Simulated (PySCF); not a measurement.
Positional isomers: butadiene amino+boryl. Isolated molecules, 0 K electronic values unless said otherwise. One relaxed conformer stands for each flexible species; it need not be the lowest. Strings in code marks are SMILES.

The four lowest singlet excitations (Tamm–Dancoff). The numbers are results of PBE0-D4/def2-TZVP run with PySCF 2.14.0, not measurements. Excitations are Tamm–Dancoff values on a coarser integration grid. The basis has no diffuse functions, so Rydberg states are missing or too high.

```json
[
 {"state": "S1", "energy (eV)": "4.29", "wavelength (nm)": "289", "oscillator strength": "0.445"},
 {"state": "S2", "energy (eV)": "5.20", "wavelength (nm)": "238", "oscillator strength": "0.000"},
 {"state": "S3", "energy (eV)": "5.58", "wavelength (nm)": "222", "oscillator strength": "0.110"},
 {"state": "S4", "energy (eV)": "5.72", "wavelength (nm)": "217", "oscillator strength": "0.277"}
]
```

Q: Identify which member gives these states.
A. `B/C=C(\N)C=C`
B. `BC(=C)/C=C\N`
C. `B/C=C/C(=C)N`
D. `B/C=C\C=C/N`

A: A, `B/C=C(\N)C=C`
